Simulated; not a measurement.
## Unnamed-code run on BAs (F-43m, 2 atoms in the cell): self-consistent single point

Method: LDA (PW92), PAW files made with PBE (plane waves; the unnamed code).

Input:

Input for the unnamed code:
```yaml
crystal:
  lattice:
    - [0.000000, 2.406492, 2.406492]
    - [2.406492, 0.000000, 2.406492]
    - [2.406492, 2.406492, 0.000000]
  atoms:
    - { symbol: B, position: [0.250000, 0.250000, 0.250000] }
    - { symbol: As, position: [0.000000, 0.000000, 0.000000] }
basis:
  ecutwfc: 420.0 eV
kpoints:
  mp_grid: { grid: [10, 10, 10] }
hamiltonian:
  xc: lda
  pseudopotentials: { paw: { folder: ./paw }, kind: paw }
scf:
  occupations: { method: fixed }
output:
  forces: true
  eigenvalues: true
  stress: true
```

Output, abridged:

```
WARN dft: RAYON_NUM_THREADS=1 ignored (pool sized by the plan → 1); use --threads N
Pseudopotentials: kind: paw
Pseudopotential: B, paw, valence charge 3
Pseudopotential: As, paw, valence charge 15
Crystal: 2 atoms, lattice volume = 27.873 Å³
Basis set: ecut = 420 eV, 537 PW (Γ)
Bands: 13, of which v1, the nominal top of the filled ones, is band 9 counted from 1 (8 counted from 0)
Symmetry: 24 space group operations
Space group: F-43m (ITA 216), of the structure as read, at distance tolerance 3.0e-5 Å
k-points: 47 of 1000 (time reversal used)
PAW frozen core: B, regenerated for the run's functional, and the local potential with it
PAW frozen core: As, regenerated for the run's functional, and the local potential with it
Initial density: superposition of atomic densities (chi_scale 0.1, normalization cell, long waves kept (reshape's long-wave potential 0.00 eV rms))
Initial wavefunctions: pseudopotential atomic-orbital guess
Eigensolver: davidson
Functional: x = slater, c = lda
SCF iter   1: F=—  HF=-4924.114165 eV  |F-HF|=—  |Δ(HF+E_count)|=         —  Δρ=7.19e-2  dr2=1.87e0  ethr=3.10e-3  ⟨swp⟩=4.3  Hψ=3100  notcnv=0  defer=47
all-band conjugate gradients solve this SCF's bands
preconditioner: auto → none
SCF iter   2: F=—  HF=-4923.551409 eV  |F-HF|=—  |Δ(HF+E_count)|=   5.63e-1  Δρ=2.44e-2  dr2=1.51e-1  ethr=3.10e-3  ⟨swp⟩=2.4  Hψ=1307  notcnv=0  defer=64
SCF iter   3: F=—  HF=-4923.509195 eV  |F-HF|=—  |Δ(HF+E_count)|=   4.22e-2  Δρ=9.95e-3  dr2=1.91e-2  ethr=8.37e-4  ⟨swp⟩=2.1  Hψ=878  notcnv=0  defer=84
SCF iter   4: F=—  HF=-4923.505639 eV  |F-HF|=—  |Δ(HF+E_count)|=   3.56e-3  Δρ=4.25e-3  dr2=3.94e-3  ethr=1.06e-4  ⟨swp⟩=2.7  Hψ=1071  notcnv=0  defer=87
SCF iter   5: F=—  HF=-4923.504402 eV  |F-HF|=—  |Δ(HF+E_count)|=   1.24e-3  Δρ=1.03e-3  dr2=1.96e-4  ethr=2.19e-5  ⟨swp⟩=3.0  Hψ=1116  notcnv=0  defer=87
SCF iter   6: F=—  HF=-4923.504368 eV  |F-HF|=—  |Δ(HF+E_count)|=   3.42e-5  Δρ=1.25e-4  dr2=2.38e-6  ethr=1.09e-6  ⟨swp⟩=2.9  Hψ=1120  notcnv=0  defer=85
SCF iter   7: F=—  HF=-4923.504368 eV  |F-HF|=—  |Δ(HF+E_count)|=   6.50e-7  Δρ=6.71e-6  dr2=7.48e-9  ethr=5.56e-10  ⟨swp⟩=4.9  Hψ=3410  notcnv=0
SCF iter   8: F=-4923.504368 eV  HF=-4923.504368 eV  |F-HF|=4.55e-12  |Δ(HF+E_count)|=   1.24e-9  Δρ=3.07e-7  dr2=1.39e-11  ethr=4.16e-11  ⟨swp⟩=2.0  Hψ=1854  notcnv=0
SCF 1 converged in 8 iterations: F = -4923.504368 eV  dr2 = 1.39e-11
SCF converged after 8 iterations
Free energy (F): -4923.504368 eV
Harris-Foulkes:  -4923.504368 eV  (|F-HF|=4.55e-12)
Internal energy: -4923.504368 eV  (E = F + TS)
E sigma→0 (E₀):  -4923.504368 eV
Fermi energy:    10.068772 eV
--- Per-component energies (eV) ---
  E_band       = -229.227352
  E_kinetic    = 146.308015
  E_local      = -1981.786480  (includes V_loc(G=0)·N_el)
  E_nonlocal   = -380.078828
  E_hartree    = 1110.678203
  E_xc         = -102.615813
  E_vxc        = -112.259230  (∫ρ·V_xc dr)
  E_paw        = -2005.258184  (= ΣΔE_a)
  E_vpaw       = -122.767159  (= ΣTr[D̂ρ^β])
  E_aug_tail   = -0.000006  (compensation charges beyond the density's cutoff)
  E_ewald      = -1712.872339
  E_core_change = 2.121063  (= ΣΔE_core)
  E_smearing   = -0.000000  (= −TS)
  E_closure    = -0.000000  (closes the sum)
  Σ components = -4923.504368   (vs F -4923.504368, Δ=0.00e0)
--- Forces (eV/Å), atoms counted from 1 ---
  atom   1  B     -0.00000000     0.00000000     0.00000000
  atom   2  As    -0.00000000     0.00000000     0.00000000
  max |Σ_I F_I| component: 5.69e-16 eV/Å
--- Stress (GPa, compression-positive) ---
       -6.766209       0.000000      -0.000000
        0.000000      -6.766209       0.000000
       -0.000000       0.000000      -6.766209
  P = ⅓ Tr σ = -6.7662 GPa (-67.662 kbar)
  The stress holds the Pulay correction. Without it, at fixed plane waves, as pw.x and ABINIT print it: P = -6.8550 GPa
--- Band table (eV; the first three rows and the last of 47) ---
  k-point 0: bands = ["-25.8154", "-25.8154", "-25.8154", "-25.7953", "-25.7953", "-5.1192", "10.0688", "10.0688", "10.0688", "13.2930", "13.2930", "13.2930", "14.4288"]
  k-point 1: bands = ["-25.8152", "-25.8147", "-25.8147", "-25.7952", "-25.7952", "-4.9592", "8.6919", "9.7758", "9.7758", "13.3734", "13.6792", "13.6792", "15.3590"]
  k-point 2: bands = ["-25.8144", "-25.8131", "-25.8131", "-25.7950", "-25.7950", "-4.4878", "6.3713", "9.2158", "9.2158", "13.1277", "14.3818", "14.3818", "16.9959"]
  k-point 46: bands = ["-25.8140", "-25.8073", "-25.8013", "-25.7980", "-25.7921", "-0.9894", "2.1881", "4.8354", "5.0859", "14.5462", "14.7749", "17.7342", "17.7935"]
```

The run converged in 8 iterations.

The starting cell comes from a database of computed structures (which also holds hypothetical and non-ambient phases and stackings), without a prior relaxation at this level. Its lattice was rescaled by a random factor within 2.5 % of one. With a pressure of about -7 GPa the cell is away from its equilibrium volume at this level. The unnamed code's pressure includes its estimate of the finite-basis (Pulay) stress.
